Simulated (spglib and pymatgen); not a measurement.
```cif
data_F2Gd2S2
_chemical_formula_sum 'Gd2 S2 F2'
_space_group_name_H-M_alt 'P4/nmm :1'
_space_group_IT_number 129
_space_group_name_Hall 'P 4ab 2ab -1ab'
_cell_length_a 3.83342
_cell_length_b 3.83342
_cell_length_c 6.85874
_cell_angle_alpha 90.000
_cell_angle_beta 90.000
_cell_angle_gamma 90.000
loop_
_space_group_symop_operation_xyz
  'x, y, z'
  '-y+1/2, x+1/2, z'
  '-x, -y, z'
  'y+1/2, -x+1/2, z'
  'x+1/2, -y+1/2, -z'
  '-y, -x, -z'
  '-x+1/2, y+1/2, -z'
  'y, x, -z'
  '-x+1/2, -y+1/2, -z'
  'y, -x, -z'
  'x+1/2, y+1/2, -z'
  '-y, x, -z'
  '-x, y, z'
  'y+1/2, x+1/2, z'
  'x, -y, z'
  '-y+1/2, -x+1/2, z'
loop_
_atom_site_label
_atom_site_type_symbol
_atom_site_symmetry_multiplicity
_atom_site_Wyckoff_symbol
_atom_site_fract_x
_atom_site_fract_y
_atom_site_fract_z
_atom_site_occupancy
Gd1 Gd 2 c 0.50000 0.00000 0.22869 1
S1 S 2 c 0.00000 0.50000 0.35335 1
F1 F 2 a 0.00000 0.00000 0.00000 1
```

Problem. Decompose the zone-centre vibrations into irreducible representations and say which are IR or Raman active.

Solution. Point group 4/mmm, 6 atoms in the primitive cell, 18 modes. Γ = 2A1g + B1g + 3Eg + 3A2u + 3Eu. Acoustic: A2u + Eu. IR active: 2A2u + 2Eu. Raman active: 2A1g + B1g + 3Eg. Silent: none. (Labels as in phonopy's character tables, standard setting.)

Problem. Can this crystal be polar, piezoelectric or chiral, and how many independent tensor components has it?

Solution. 
- Point group: 4/mmm
- Centre of inversion: yes
- Chiral (Sohncke) group: no
- Spontaneous polarisation: forbidden
- Dielectric tensor: 2 independent; non-zero ε11, ε22, ε33
- Piezoelectric tensor: all zero
- Elastic tensor: 6 independent; non-zero C11, C12, C13, C22, C23, C33, C44, C55, C66

(Cartesian frame: a along x, b in the xy plane; Voigt indices.)

Coordinates from mp-3799 of the Materials Project (computed, not measured). Worked out with spglib and pymatgen to 0.01 Å.
